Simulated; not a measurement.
Input and output of a self-consistent single point for InN (P6_3mc, 4 atoms in the cell) (unnamed code).

Method: PBE-D4, PAW files (plane waves; the unnamed code).

```yaml
crystal:
  lattice:
    - [3.50872, 0.00000, 0.00000]
    - [-1.75436, 3.03864, 0.00000]
    - [0.00000, 0.00000, 5.66492]
  atoms:
    - { symbol: In, position: [0.66667, 0.33333, 0.50048] }
    - { symbol: In, position: [0.33333, 0.66667, 0.00048] }
    - { symbol: N, position: [0.66667, 0.33333, 0.87952] }
    - { symbol: N, position: [0.33333, 0.66667, 0.37952] }
```

Reference input (self-consistent single point, DFT, PBE, plane waves, PAW files): basis.ecutwfc = 420 eV; kpoints.mp_grid.grid = 7 7 4; hamiltonian.xc = pbe; hamiltonian.pseudopotentials = {kind: paw} (the program's default PAW files); scf.occupations.method = cold; scf.occupations.width = 0.2 eV. This run's input differs from it in these lines:

```diff
@@ -16,2 +16,3 @@
   xc: pbe
+  dispersion: d4
   pseudopotentials: { paw: { folder: ./paw }, kind: paw }
```

Output (repeated stretches shortened):

```
SCF iter   1: F=—  HF=-11965.741375 eV  |F-HF|=—  |Δ(HF+E_count)|=         —  Δρ=7.75e-2  dr2=4.82e0  ethr=3.10e-3  ⟨swp⟩=5.1  Hψ=2209  notcnv=0
all-band conjugate gradients solve this SCF's bands
preconditioner: auto → Resta (q_TF=auto, 2.503 Å⁻¹)
SCF iter   2: F=—  HF=-11964.676616 eV  |F-HF|=—  |Δ(HF+E_count)|=   9.63e-1  S|Δr|=   9.73e-2  Δρ=3.62e-2  dr2=1.05e0  ethr=3.10e-3  ⟨swp⟩=2.0  Hψ=929  notcnv=0
   [... lines left out ...]
SCF iter   6: F=—  HF=-11964.536731 eV  |F-HF|=—  |Δ(HF+E_count)|=   5.69e-5  S|Δr|=    0.00e0  Δρ=1.11e-4  dr2=6.65e-6  ethr=2.61e-7  ⟨swp⟩=2.0  Hψ=909  notcnv=0
SCF iter   7: F=—  HF=-11964.536737 eV  |F-HF|=—  |Δ(HF+E_count)|=   5.68e-6  S|Δr|=    0.00e0  Δρ=2.76e-5  dr2=5.41e-7  ethr=1.85e-8  ⟨swp⟩=2.0  Hψ=931  notcnv=0
SCF iter   8: F=-11964.536737 eV  HF=-11964.536737 eV  |F-HF|=1.63e-8  |Δ(HF+E_count)|=   3.74e-7  S|Δr|=    0.00e0  Δρ=5.85e-6  dr2=2.14e-8  ethr=2.78e-10  ⟨swp⟩=5.9  Hψ=2495  notcnv=0
SCF 1 converged in 8 iterations: F = -11964.536737 eV  dr2 = 2.14e-8
Stability not checked (fill_not_monotonic)
Free energy (F): -11964.536737 eV
Internal energy: -11964.543166 eV  (E = F + TS)
E sigma→0 (E₀):  -11964.538880 eV
Entropy (-TS):   0.006429 eV (1.607 meV/atom)
Fermi energy:    9.988687 eV
--- Forces (eV/Å), atoms counted from 1 ---
  atom   1  In    -0.00000000    -0.00000000     0.00234997
  atom   2  In    -0.00000000     0.00000000     0.00234997
  atom   3  N     -0.00000000     0.00000000    -0.00235642
  atom   4  N      0.00000000     0.00000000    -0.00235642
--- Stress (GPa, compression-positive) ---
        5.167230       0.000000       0.000000
        0.000000       5.167230       0.000000
        0.000000       0.000000       5.164269
  P = ⅓ Tr σ = 5.1662 GPa (51.662 kbar)
  The stress holds the Pulay correction. Without it, at fixed plane waves, as pw.x and ABINIT print it: P = 4.9823 GPa
```

The run converged in 8 iterations. Against the reference run the pressure goes from 8.77 to 5.17 GPa and the largest force moves little (0.000 to 0.002 eV/Å).

The starting cell comes from a database of computed structures (which also holds hypothetical and non-ambient phases and stackings), without a prior relaxation at this level. Its lattice was rescaled by a random factor within 2.5 % of one. With a pressure of about 5 GPa the cell is away from its equilibrium volume at this level. The unnamed code's pressure includes its estimate of the finite-basis (Pulay) stress. The run gives no clean gap (levels at the Fermi energy touch, overlap or are partly filled at this smearing), which alone does not show that the compound is a metal.

Keys are those of the unnamed code.
